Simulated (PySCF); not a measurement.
Gas-phase reaction: 3 SnH2F2 → 2 SnF3 + H2 + SnH4

Energies from PySCF, thermal terms from the rigid-rotor harmonic-oscillator model, ideal gas at 1 bar. † marks an energy on the PBE0/def2-TZVP geometry and frequencies. MP2 freezes the core. Open shells (unrestricted): SnF3 (multiplicity 2); the rest are closed-shell singlets. B3LYP is the form with VWN-RPA correlation. Sn: scalar-relativistic def2 core potential, no spin-orbit coupling. SnH2F2, SnF3: computed as isolated molecules; such fragments, hydroxides, amides, oligomers or adducts are transient or little studied in the gas. MP2 isn't extrapolated to the basis-set limit; its ΔH°(298 K) is 197.2 kJ in def2-SVP and 201.6 kJ in def2-TZVPP. The harmonic model lacks anharmonicity and excited electronic states, which grow with temperature; levels with a mode under 35 cm⁻¹ are left out.

ΔH° and ΔS° at 298 K: B3LYP/def2-TZVP† 163 kJ, 115 J/K; HF/def2-TZVP† 168 kJ, 115 J/K; M06-2X/def2-TZVP† 183 kJ, 115 J/K; MP2/def2-SVP† 197 kJ, 115 J/K.

Q: With the heat capacities included, give log10 K (1 bar) at 800, 1000, 1200, 1400, 1800 K from B3LYP/def2-TZVP†, HF/def2-TZVP†, M06-2X/def2-TZVP†, MP2/def2-SVP†.

A: 
```csv
T (K),B3LYP/def2-TZVP†,HF/def2-TZVP†,M06-2X/def2-TZVP†,MP2/def2-SVP†
800,-4.5,-4.9,-5.8,-6.8
1000,-2.4,-2.7,-3.4,-4.2
1200,-1.0,-1.2,-1.9,-2.5
1400,0.0,-0.2,-0.8,-1.3
1800,1.3,1.1,0.7,0.3
```
